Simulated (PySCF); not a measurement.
Gas-phase reaction: 4 TiCl₃NH₂ → Ti(NH₂)₄ + 3 TiCl₄

Computed with PySCF and rigid-rotor harmonic-oscillator thermochemistry at 1 bar. † marks an energy on the PBE0/def2-TZVP geometry and frequencies; other levels use their own. All species are closed-shell singlets. TiCl₃NH₂, Ti(NH₂)₄: computed as isolated molecules; such fragments, hydroxides, amides, oligomers or adducts are transient or little studied in the gas.

```csv
level,"ΔH°(298 K), kJ"
BLYP/def2-TZVP†,60
PBE/def2-SVP,___
r2SCAN/def2-TZVP†,___
LDA/def2-TZVP†,59
ωB97M-V/def2-TZVP†,77
```

Question: What belongs in the gaps?

Answer: 
- PBE/def2-SVP, ΔH°(298 K), kJ: 82
- r2SCAN/def2-TZVP†, ΔH°(298 K), kJ: 70
